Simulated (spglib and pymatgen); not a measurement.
# Cs$_{2}$NbCuSe$_{4}$: one structure

Space group Fddd, origin choice 1 (No. 70); a = 5.8286 Å, b = 14.9646 Å, c = 26.0762 Å, α = β = γ = 90.00°

```tsv
atom	site	symmetry	x	y	z
Cs	16g	..2	0.0000	0.0000	0.3222
Nb	8b	222	0.5000	0.5000	0.5000
Cu	8a	222	0.0000	0.0000	0.0000
Se	32h	1	0.2545	0.0934	0.0533
```

Question: List the spots of the zero-order Laue zone for the beam along [110].

Answer: one of each Friedel pair, out to 0.40 1/Å (kinematic intensities, thin crystal, no double diffraction; above 0.5 % of the strongest):

| hkl | g (1/Å) | d (Å) | I (%) |
|---|---|---|---|
| 004 | 0.153 | 6.519 | 40 |
| 1 -1 1 | 0.188 | 5.317 | 8.6 |
| 1 -1 -1 | 0.188 | 5.317 | 8.6 |
| 1 -1 3 | 0.217 | 4.606 | 2.3 |
| 1 -1 -3 | 0.217 | 4.606 | 2.3 |
| 1 -1 5 | 0.266 | 3.762 | 1.9 |
| 1 -1 -5 | 0.266 | 3.762 | 1.9 |
| 008 | 0.307 | 3.260 | 100 |
| 1 -1 7 | 0.326 | 3.072 | 11 |
| 1 -1 -7 | 0.326 | 3.072 | 11 |
| 2 -2 0 | 0.368 | 2.716 | 54 |
| 1 -1 9 | 0.391 | 2.556 | 11 |
| 1 -1 -9 | 0.391 | 2.556 | 11 |
| 2 -2 4 | 0.399 | 2.507 | 2.9 |
| 2 -2 -4 | 0.399 | 2.507 | 2.9 |

Coordinates from mp-15223 of the Materials Project (computed, not measured). Analysis: spglib and pymatgen, 0.01 Å.
